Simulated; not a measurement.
Consider the energy of one form of CSO over another. The value is E(A) − E(B), in meV per atom.

A: CSO (R3m), 3 atoms in the cell; this is a structure built by hand that this text hasn't matched to a measured one, k-point mesh 8×8×8 on the run's own vectors.
```
CELL_PARAMETERS angstrom
      3.08804     1.78288     1.96897
     -3.08804     1.78288     1.96897
      0.00000    -3.56576     1.96897
ATOMIC_POSITIONS crystal
  O  0.30277 0.30277 0.30277
  C  0.50062 0.50062 0.50062
  S  0.76553 0.76553 0.76553
```

B: CSO (C2/m), 6 atoms in the cell; this is a structure built by hand that this text hasn't matched to a measured one, k-point mesh 8×8×4 on the run's own vectors.
```yaml
crystal:
  lattice:
    - [2.70590, -2.88783, -0.02024]
    - [2.70590, 2.88783, -0.02024]
    - [-2.01799, 0.00000, 8.60096]
  atoms:
    - { symbol: O, position: [0.28448, 0.28448, 0.09773] }
    - { symbol: C, position: [0.46292, 0.46292, 0.20186] }
    - { symbol: S, position: [0.70073, 0.70073, 0.34305] }
    - { symbol: O, position: [0.71552, 0.71552, 0.90227] }
    - { symbol: C, position: [0.53708, 0.53708, 0.79814] }
    - { symbol: S, position: [0.29927, 0.29927, 0.65695] }
```

Plane-wave PAW calculations with the program, its default PAW set, cutoff 420 eV, 500 eV for r2SCAN. The structures are at rest with PBE+D3(BJ); other levels are single points on them. HSE06 runs on coarser k-point meshes, mended by the PBE difference between the two meshes. Neutral cells; Fermi-Dirac smearing of at most 0.05 eV in the solids, energies taken to zero width. The lattices are those relaxed with PBE+D3(BJ), so at other levels the solids can be strained, which adds to the spread. A dispersion term (D3(BJ), or D4 for r2SCAN) was computed beside these levels and is taken off wherever the name lacks it. No zero-point or thermal terms. No structure search was made; lower ones may exist.

Task: Give the value at the level r2SCAN.

Result: -10 meV/atom for A less B, so CSO (R3m) (A) lies lower.

Task: What do the other levels give, and how wide is the spread?

Result: 
```
Level      value (meV/atom)  less r2SCAN
---------  ----------------  -----------
PBE                      -7            3
r2SCAN+D4               -12           -2
HSE06                    -7            3
```

The levels span 5 meV/atom, from r2SCAN+D4 (-12) to PBE (-7).
